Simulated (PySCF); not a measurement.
Computed shifts of a molecule CH₆O₃Si₂, PBE/pcSseg-1 in PySCF, GIAO, gas phase, atoms alike by connectivity averaged where their shifts nearly agree, in ppm (number of nuclei): ¹³C: 258.6 (1). ²⁹Si: -6.0 (1), -96.9 (1). ¹H: 12.99 (1), 6.05 (1), 5.94 (1), 4.30 (1), 4.19 (1), 2.49 (1). References: ¹⁷O against H2O (σ = 334.3 ppm); ¹³C against TMS (σ = 182.0 ppm); ²⁹Si against TMS (σ = 335.4 ppm); ¹H against TMS (σ = 31.49 ppm), references at their B3LYP-D3(BJ)/def2-TZVP geometries, non-relativistic. Coordinates come from a B3LYP-D3(BJ)/def2-SVP optimisation. One conformer was computed; it need not be the lowest.

**Question.** Which molecule gave these data?
(A) O=C[SiH2][SiH](O)O
(B) O=CO[SiH2]O[SiH3]
(C) [SiH3]O[SiH]1OCO1
(D) CO[SiH]1O[SiH2]O1

**Answer.** A, O=C[SiH2][SiH](O)O
